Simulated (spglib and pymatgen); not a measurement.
Space group R3m, hexagonal axes (No. 160); a = b = 4.425 Å, c = 21.702 Å, α = β = 90.00°, γ = 120.00°

```
atom  site  symmetry       x       y       z
----  ----  --------  ------  ------  ------
Mg      3a        3m  0.0000  0.0000  0.9946
Mg      3a        3m  0.0000  0.0000  0.5059
Te      3a        3m  0.0000  0.0000  0.1237
Se      3a        3m  0.0000  0.0000  0.6258
```

All Mg atoms are moved by 0.15 Å along [111], the rest is kept.

### Question
What space group results, and how do the sites split?

### Answer
Triclinic, point group 1 (order 1, from 6), Pearson symbol aP4. Geometry alone; nothing is said of energy. Sites in one of the equivalent settings:

Space group P1 (No. 1); a = b = 4.4248 Å, c = 7.6719 Å, α = β = 73.24°, γ = 60.00°

```json
[
 {"atom": "Mg", "site": "1a", "symmetry": "1", "x": "0.0081", "y": "0.9946", "z": "0.9960"},
 {"atom": "Mg", "site": "1a", "symmetry": "1", "x": "0.5194", "y": "0.5059", "z": "0.4620"},
 {"atom": "Te", "site": "1a", "symmetry": "1", "x": "0.1237", "y": "0.1237", "z": "0.6288"},
 {"atom": "Se", "site": "1a", "symmetry": "1", "x": "0.6258", "y": "0.6258", "z": "0.1227"}
]
```

The structure is the DFT-relaxed one (GGA, GGA+U or r2SCAN) of Materials Project entry mp-1222136. (spglib and pymatgen; tolerance 0.01 Å.)
